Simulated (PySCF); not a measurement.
Gas-phase reaction: WF6 + 3 Cl2 + N2 = WCl6 + 2 NF3

Method: PySCF energies plus ideal-gas RRHO corrections (1 bar). † marks an energy on the PBE0/def2-TZVP geometry and frequencies. All species are closed-shell singlets. W: scalar-relativistic def2 core potential, no spin-orbit coupling. The harmonic model lacks anharmonicity and excited electronic states, which grow with temperature; levels with a mode under 35 cm⁻¹ are left out. Soft modes under 120 cm⁻¹ make the harmonic entropy rough for WCl6.

ΔH° and ΔS° at 298 K: BLYP/def2-TZVP† 961 kJ, -273 J/K; M06-2X/def2-TZVP† 977 kJ, -273 J/K; PBE0/def2-SVP† 831 kJ, -273 J/K.

Q: With the heat capacities included, give log10 K (1 bar) at 500, 1000, 1200, 1400, 2000 K from BLYP/def2-TZVP†, M06-2X/def2-TZVP†, PBE0/def2-SVP†.

A: 
```json
[
 {"T (K)": "500", "BLYP/def2-TZVP†": "-114.7", "M06-2X/def2-TZVP†": "-116.3", "PBE0/def2-SVP†": "-101.0"},
 {"T (K)": "1000", "BLYP/def2-TZVP†": "-64.3", "M06-2X/def2-TZVP†": "-65.1", "PBE0/def2-SVP†": "-57.5"},
 {"T (K)": "1200", "BLYP/def2-TZVP†": "-55.9", "M06-2X/def2-TZVP†": "-56.5", "PBE0/def2-SVP†": "-50.2"},
 {"T (K)": "1400", "BLYP/def2-TZVP†": "-49.8", "M06-2X/def2-TZVP†": "-50.4", "PBE0/def2-SVP†": "-45.0"},
 {"T (K)": "2000", "BLYP/def2-TZVP†": "-38.9", "M06-2X/def2-TZVP†": "-39.3", "PBE0/def2-SVP†": "-35.5"}
]
```
